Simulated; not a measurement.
```cif
data_Ge2Ta4
_chemical_formula_sum 'Ta4 Ge2'
_space_group_name_H-M_alt 'P4/nmm :1'
_space_group_IT_number 129
_space_group_name_Hall 'P 4ab 2ab -1ab'
_cell_length_a 3.79486
_cell_length_b 3.79486
_cell_length_c 7.22204
_cell_angle_alpha 90.000
_cell_angle_beta 90.000
_cell_angle_gamma 90.000
loop_
_space_group_symop_operation_xyz
  'x, y, z'
  '-y+1/2, x+1/2, z'
  '-x, -y, z'
  'y+1/2, -x+1/2, z'
  'x+1/2, -y+1/2, -z'
  '-y, -x, -z'
  '-x+1/2, y+1/2, -z'
  'y, x, -z'
  '-x+1/2, -y+1/2, -z'
  'y, -x, -z'
  'x+1/2, y+1/2, -z'
  '-y, x, -z'
  '-x, y, z'
  'y+1/2, x+1/2, z'
  'x, -y, z'
  '-y+1/2, -x+1/2, z'
loop_
_atom_site_label
_atom_site_type_symbol
_atom_site_symmetry_multiplicity
_atom_site_Wyckoff_symbol
_atom_site_fract_x
_atom_site_fract_y
_atom_site_fract_z
_atom_site_occupancy
Ta1 Ta 2 a 0.00000 0.00000 0.00000 1
Ta2 Ta 2 c 0.50000 0.00000 0.35740 1
Ge1 Ge 2 c 0.00000 0.50000 0.27734 1
```

Compute the powder pattern for neutron radiation (λ = 1.5401 Å).

Simulated powder pattern, neutron, λ = 1.5401 Å (kinematic, ideal powder, no thermal factors, coherent scattering alone; the 30 strongest lines at most, above 1 %, up to 2θ = 90°):

| 2θ (°) | d (Å) | I/Imax (%) | hkl |
|---|---|---|---|
| 26.50 | 3.359 | 6.4 | (101) |
| 33.35 | 2.683 | 19 | (110) |
| 34.24 | 2.616 | 8.8 | (102) |
| 35.65 | 2.515 | 82 | (111) |
| 37.31 | 2.407 | 35 | (003) |
| 41.90 | 2.154 | 100 | (112) |
| 44.52 | 2.033 | 36 | (103) |
| 47.89 | 1.897 | 74 | (200) |
| 50.49 | 1.806 | 3.4 | (004) |
| 50.90 | 1.792 | 3.1 | (113) |
| 55.56 | 1.652 | 3.4 | (211) |
| 60.18 | 1.536 | 6.7 | (212) |
| 61.87 | 1.498 | 9.4 | (114) |
| 62.23 | 1.490 | 59 | (203) |
| 67.44 | 1.387 | 37 | (213) |
| 69.56 | 1.350 | 25 | (105) |
| 70.05 | 1.342 | 41 | (220) |
| 72.13 | 1.308 | 8.0 | (204) |
| 74.52 | 1.272 | 21 | (115) |
| 77.03 | 1.237 | 1.5 | (214) |
| 79.55 | 1.204 | 1.8 | (006) |
| 79.84 | 1.200 | 9.7 | (310) |
| 80.34 | 1.194 | 2.3 | (302) |
| 81.16 | 1.184 | 46 | (311) |
| 82.15 | 1.172 | 41 | (223) |
| 84.31 | 1.147 | 21 | (106) |
| 85.09 | 1.139 | 71 | (312) |
| 86.89 | 1.120 | 14 | (303) |
| 88.87 | 1.100 | 38 | (215) |
| 89.04 | 1.098 | 6.2 | (116) |

Cell and atoms are relaxed ones (PBE, not spin-polarised, no dispersion term). This is a model phase: the elements were set into a structure type, and it need not exist. Worked out with spglib and pymatgen to 0.01 Å.
